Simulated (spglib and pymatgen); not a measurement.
Simulated powder pattern, Fe Kα, λ = 1.93735 Å (kinematic, ideal powder, no thermal factors, no anomalous dispersion; the 14 strongest lines at most, above 1 %, up to 2θ = 90°):

```tsv
2θ (°)	I/Imax (%)
36.09	12
37.73	18
45.48	48
45.88	38
45.90	100
47.69	18
51.32	15
52.34	100
53.47	39
57.65	18
58.58	13
72.11	18
72.76	13
79.45	13
```

Problem. Pick the candidate that matches the pattern.
(A) La2(Ga3Ru)3, Cmcm (No. 63), a = 12.9187 Å, b = 7.6612 Å, c = 9.9409 Å, α = β = γ = 90.00°
(B) LaSi2Ru3, P6/mmm (No. 191), a = b = 5.7993 Å, c = 3.4923 Å, α = β = 90.00°, γ = 120.00°
(C) La2Ge5Ru3, Ibam (No. 72), a = 10.0651 Å, b = 12.6136 Å, c = 5.9514 Å, α = β = γ = 90.00°
(D) Y2(Ga3Ru)3, Cmcm (No. 63), a = 12.7355 Å, b = 7.5264 Å, c = 9.6839 Å, α = β = γ = 90.00°

Solution. A, La2(Ga3Ru)3, Cmcm (No. 63), a = 12.9187 Å, b = 7.6612 Å, c = 9.9409 Å, α = β = γ = 90.00°

Other candidates: La2Ge5Ru3, DFT-relaxed, Materials Project mp-621852; LaSi2Ru3, DFT-relaxed, Materials Project mp-569482; Y2(Ga3Ru)3, DFT-relaxed, Materials Project mp-1207878.

Structure: Materials Project mp-1211948, relaxed with DFT. (spglib and pymatgen; tolerance 0.01 Å.)
